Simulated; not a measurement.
The lowest singlet and triplet of C2H2 (SMILES [C]=C); geometries from B3LYP-D3(BJ)/def2-TZVP, each state relaxed from the structure named, with no frequency check.
Singlet (charge 0, multiplicity 1):
```csv
atom,x (Å),y (Å),z (Å)
C,0.8163,-0.0092,-0.0001
C,-0.4744,0.0053,0.0000
H,-1.0152,0.9487,-0.0006
H,-1.0362,-0.9257,0.0008
```

```tsv
level	gap E(singlet) − E(triplet), vertical, at the singlet's geometry (kcal/mol)	cost
U-HF/cc-pVTZ (spin-contaminated)	-22.60	-
U-HF/cc-pVQZ (spin-contaminated)	-22.63	-
U-SVWN5/def2-TZVPP	-47.31	×0.7
U-r2SCAN/def2-TZVPP	-37.24	×2
U-B3LYP/def2-TZVPP	-47.78	×0.9
R-wB97X-V/def2-TZVPP	-50.50	×3
R-wB97M-V/def2-TZVPP	-52.67	×3
R-B2PLYP/def2-TZVPP	-47.72	×0.9
R-MP2/cc-pVDZ	-46.53	-
U-SCS-MP2/cc-pVDZ (spin-contaminated)	-49.10	-
R-CCSD/cc-pVDZ	-42.74	-
U-CCSD(T)/cc-pVDZ (spin-contaminated)	-43.66	×0.9
FIC-MRCISD+Q on SA-CASSCF(4,4)/cc-pVTZ	-46.46	-
FIC-MRCISD+Q on SA-CASSCF(4,4)/cc-pVQZ	-47.24	-
```

The rows run from -52.67 (R-wB97M-V/def2-TZVPP) to -22.60 kcal/mol (U-HF/cc-pVTZ (spin-contaminated)). The 3 R-functionals in def2-TZVPP without D3 or D4 span 4.94, from R-wB97M-V to R-B2PLYP.

A positive gap puts the triplet lower; no zero-point energy. R- takes a restricted singlet. U- takes an unrestricted singlet (broken symmetry where lower, unprojected). The triplet is unrestricted in single-reference levels. Active spaces average the two states.

Correlated levels freeze the cores.

Doubts at one or more of the structures used: a restricted determinant that unrestricted orbitals would lower (R-MP2/cc-pVDZ, R-CCSD/cc-pVDZ); a spin-contaminated determinant (R-MP2/cc-pVDZ, R-CCSD/cc-pVDZ); T1 above 0.05 (U-CCSD(T)/cc-pVDZ (spin-contaminated)).

Codes used: unnamed code (Gaussian basis) for Hartree–Fock, density functionals and correlated methods. Values without a source in brackets are computed.

Costs are rough ratios of core time to R-PBE/def2-TZVPP (about 2.6 s over the structures, on one shared machine); a dash marks a level with no comparable run of its own.

The program is a quantum-chemistry and plane-wave code.
